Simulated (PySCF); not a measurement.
Gas-phase reaction: 6 GaH(CH₃)₂ + C₃H₈ + C₃H₄ (propyne) ⇌ 6 Ga(CH₃)₃

Computed with PySCF and rigid-rotor harmonic-oscillator thermochemistry at 1 bar. † marks an energy on the PBE0/def2-TZVP geometry and frequencies; other levels use their own. MP2 freezes the core. 6-31G* has spherical d functions here. All species are closed-shell singlets. B3LYP is the form with VWN-RPA correlation. Ga: all electrons, no relativistic terms. Methyl groups turn as free rotors in GaH(CH₃)₂, Ga(CH₃)₃. GaH(CH₃)₂: computed as isolated molecules; such fragments, hydroxides, amides, oligomers or adducts are transient or little studied in the gas. MP2 isn't extrapolated to the basis-set limit; its ΔH°(298 K) is -366.6 kJ in def2-SVP and -431.9 kJ in def2-TZVPP. The harmonic model lacks anharmonicity and excited electronic states, which grow with temperature; levels with a mode under 35 cm⁻¹ are left out. Internal rotation in C₃H₈ is treated as a harmonic vibration of one conformer, which makes the entropy rough.

| level | ΔE electronic, kJ | ΔH°(298 K), kJ | ΔS°(298 K), J/K | ΔG°(600 K), kJ |
|---|---|---|---|---|
| B3LYP/6-31G* | -392 | -351 | -299 | -173 |
| BLYP/def2-TZVP† | -365 | -329 | -296 | -153 |
| M06-2X/def2-TZVP† | -455 | -419 | -296 | -243 |
| MP2/def2-SVP† | -403 | -367 | -296 | -190 |
| PBE/def2-SVP | -407 | -371 | -294 | -196 |
| LDA/def2-TZVP† | -478 | -442 | -296 | -266 |
ΔH° is lowest at LDA/def2-TZVP† and highest at BLYP/def2-TZVP†. No reference value is set beside these.
